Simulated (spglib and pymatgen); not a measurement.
# BaNdInO4: a form to analyse

Here is the system:

```
CELL_PARAMETERS angstrom
      9.23682     0.00000     0.00000
      0.00000     6.12815     0.00000
     -1.93912     0.00000     8.14070
ATOMIC_POSITIONS crystal
  Ba 0.85343 0.24835 0.46880
  Ba 0.14657 0.75165 0.53120
  Ba 0.14657 0.74835 0.03120
  Ba 0.85343 0.25165 0.96880
  Nd 0.54727 0.75400 0.39324
  Nd 0.45273 0.24600 0.60676
  Nd 0.45273 0.25400 0.10676
  Nd 0.54727 0.74600 0.89324
  In 0.16903 0.24431 0.29350
  In 0.83097 0.75569 0.70650
  In 0.83097 0.74431 0.20650
  In 0.16903 0.25569 0.79350
  O  0.81594 0.69476 0.45253
  O  0.18406 0.30524 0.54747
  O  0.18406 0.19476 0.04747
  O  0.81594 0.80524 0.95253
  O  0.01225 0.51112 0.22848
  O  0.98775 0.48888 0.77152
  O  0.98775 0.01112 0.27152
  O  0.01225 0.98888 0.72848
  O  0.61223 0.95617 0.16995
  O  0.38777 0.04383 0.83005
  O  0.38777 0.45617 0.33005
  O  0.61223 0.54383 0.66995
  O  0.35228 0.99387 0.37405
  O  0.64772 0.00613 0.62595
  O  0.64772 0.49387 0.12595
  O  0.35228 0.50613 0.87405
```

**Question.** What is the symmetry of this crystal? Give space group, standard cell and sites.

**Answer.** Monoclinic, point group 2/m, Pearson symbol mP28; the primitive cell holds 28 atoms. Sites, in one of the equivalent choices of origin:

Space group P2₁/c (No. 14); a = 9.237 Å, b = 6.128 Å, c = 8.368 Å, α = γ = 90.00°, β = 103.40°

```csv
atom,site,symmetry,x,y,z
Ba,4e,1,0.1466,0.7483,0.0312
Nd,4e,1,0.4527,0.2540,0.1068
In,4e,1,0.1690,0.2443,0.2935
O,4e,1,0.1841,0.1948,0.0475
O,4e,1,0.0123,0.5111,0.2285
O,4e,1,0.3878,0.4562,0.3301
O,4e,1,0.6477,0.4939,0.1260
```

The structure is the DFT-relaxed one (GGA, GGA+U or r2SCAN) of Materials Project entry mp-1192583. (spglib and pymatgen; tolerance 0.01 Å.)
